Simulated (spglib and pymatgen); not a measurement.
**Cr$_{4}$CdAgSe$_{8}$: one structure**

```
Cr4CdAgSe8
1.0
    0.00000     5.41161     5.41161
    5.41161     0.00000     5.41161
    5.41161     5.41161     0.00000
Cr Cd Ag Se
4 1 1 8
Direct
  0.12342   0.12342   0.12342
  0.62974   0.12342   0.12342
  0.12342   0.62974   0.12342
  0.12342   0.12342   0.62974
  0.50000   0.50000   0.50000
  0.75000   0.75000   0.75000
  0.88941   0.88941   0.88941
  0.33177   0.88941   0.88941
  0.88941   0.33177   0.88941
  0.88941   0.88941   0.33177
  0.35929   0.35929   0.35929
  0.92213   0.35929   0.35929
  0.35929   0.92213   0.35929
  0.35929   0.35929   0.92213
```

Question: Determine the space group and list the independent atoms.

Answer: Cubic, point group -43m, Pearson symbol cF56; the primitive cell holds 14 atoms. Sites, in one of the equivalent choices of origin:

Space group F-43m (No. 216); a = b = c = 10.823 Å, α = β = γ = 90.00°

```
atom  site  symmetry       x       y       z
----  ----  --------  ------  ------  ------
Cr     16e       .3m  0.8766  0.8766  0.8766
Cd      4b      -43m  0.5000  0.5000  0.5000
Ag      4c      -43m  0.2500  0.2500  0.2500
Se     16e       .3m  0.1106  0.1106  0.1106
Se     16e       .3m  0.6407  0.6407  0.6407
```

The structure is the DFT-relaxed one (GGA, GGA+U or r2SCAN) of Materials Project entry mp-1226280. Analysis: spglib and pymatgen, 0.01 Å.
